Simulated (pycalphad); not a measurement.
## Effect of Sn content in Al-Zn-Sn

All values are pycalphad results on the COST 507 light-alloy database (1999) (1 atm), not direct measurements. The data set is of 1999 and partly superseded. Amounts are mole fractions of atoms.

| alloy | liquidus (K) | first solid | solidus (K) | phases at 375 K |
|---|---|---|---|---|
| Al-1.706Zn-6.649Sn (wt.%) | 921 | FCC_A1 | 497 | FCC_A1 0.98, BCT_A5 0.02 |
| Al-1.478Zn-23.01Sn (wt.%) | 898 | FCC_A1 | 497 | FCC_A1 0.94, BCT_A5 0.06 |
| Al-1.091Zn-50.93Sn (wt.%) | 869 | FCC_A1 | 496 | FCC_A1 0.81, BCT_A5 0.19 |
| Al-0.9641Zn-60.03Sn (wt.%) | ? | FCC_A1 | 496 | ? |

Task: Some entries are withheld; supply them.

Result: 
- Al-0.9641Zn-60.03Sn (wt.%), liquidus (K): 863
- Al-0.9641Zn-60.03Sn (wt.%), phases at 375 K: FCC_A1 0.74, BCT_A5 0.26

FCC_A1 is fcc; BCT_A5 is bct (Sn).
